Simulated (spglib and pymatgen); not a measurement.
Simulated powder pattern, Fe Kα, λ = 1.93735 Å (kinematic, ideal powder, no thermal factors, no anomalous dispersion; the 14 strongest lines at most, above 1 %, up to 2θ = 90°):

```json
[
 {"2θ (°)": "24.05", "I/Imax (%)": "70"},
 {"2θ (°)": "39.82", "I/Imax (%)": "37"},
 {"2θ (°)": "42.31", "I/Imax (%)": "100"},
 {"2θ (°)": "51.23", "I/Imax (%)": "31"},
 {"2θ (°)": "52.58", "I/Imax (%)": "16"},
 {"2θ (°)": "57.36", "I/Imax (%)": "51"},
 {"2θ (°)": "59.50", "I/Imax (%)": "44"},
 {"2θ (°)": "65.20", "I/Imax (%)": "8.3"},
 {"2θ (°)": "66.91", "I/Imax (%)": "9.6"},
 {"2θ (°)": "68.55", "I/Imax (%)": "15"},
 {"2θ (°)": "77.38", "I/Imax (%)": "16"},
 {"2θ (°)": "78.93", "I/Imax (%)": "29"},
 {"2θ (°)": "80.85", "I/Imax (%)": "8.7"},
 {"2θ (°)": "88.95", "I/Imax (%)": "7.3"}
]
```

Pick the candidate that matches the pattern.
(A) Ca2MnAlO5, Ima2 (No. 46), a = 14.8407 Å, b = 5.6168 Å, c = 5.3509 Å, α = β = γ = 90.00°
(B) Ca3MnZnO6, R-3c, hexagonal axes (No. 167), a = b = 9.2979 Å, c = 10.7874 Å, α = β = 90.00°, γ = 120.00°
(C) CaMnP2O7, P-1 (No. 2), a = 6.6355 Å, b = 6.6674 Å, c = 6.8194 Å, α = 66.26°, β = 86.18°, γ = 82.37°
(D) Ca2MnReO6, P2₁/c (No. 14), a = 5.4297 Å, b = 5.6100 Å, c = 9.3932 Å, α = γ = 90.00°, β = 124.69°

B, Ca3MnZnO6, R-3c, hexagonal axes (No. 167), a = b = 9.2979 Å, c = 10.7874 Å, α = β = 90.00°, γ = 120.00°

Other candidates: CaMnP2O7, DFT-relaxed, Materials Project mp-18743; Ca2MnAlO5, DFT-relaxed, Materials Project mp-18907; Ca2MnReO6, DFT-relaxed, Materials Project mp-1106155.

Coordinates from mp-19224 of the Materials Project (computed, not measured). Worked out with spglib and pymatgen to 0.01 Å.
